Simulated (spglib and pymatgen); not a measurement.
Space group R-3c, hexagonal axes (No. 167); a = 5.385 Å, b = 5.385 Å, c = 13.134 Å, α = 90.00°, β = 90.00°, γ = 120.00°

```tsv
atom	site	symmetry	x	y	z
Na	6a	32	0.0000	0.0000	0.2500
Os	6b	-3.	0.0000	0.0000	0.0000
O	18e	.2	0.5783	0.5783	0.2500
```

All O atoms are moved by 0.15 Å along [010], the rest is kept.

Give the symmetry of the changed crystal and its independent sites.

Monoclinic, point group 2 (order 2, from 12), Pearson symbol mS20. (No energy is implied.) Sites in one of the equivalent settings:

Space group C2 (No. 5); a = 9.292 Å, b = 5.385 Å, c = 5.370 Å, α = γ = 90.00°, β = 125.07°

```
atom  site  symmetry       x       y       z
----  ----  --------  ------  ------  ------
Na      2a         2  0.0000  0.7500  0.0000
Na      2b         2  0.5000  0.7500  0.5000
Os      4c         1  0.2500  0.2500  0.2500
O       4c         1  0.2891  0.0670  0.5783
O       4c         1  0.2891  0.9887  0.0783
O       2a         2  0.0000  0.1996  0.0000
O       2b         2  0.5000  0.3561  0.5000
```

Structure: Materials Project mp-998624, relaxed with DFT. Analysis: spglib and pymatgen, 0.01 Å.
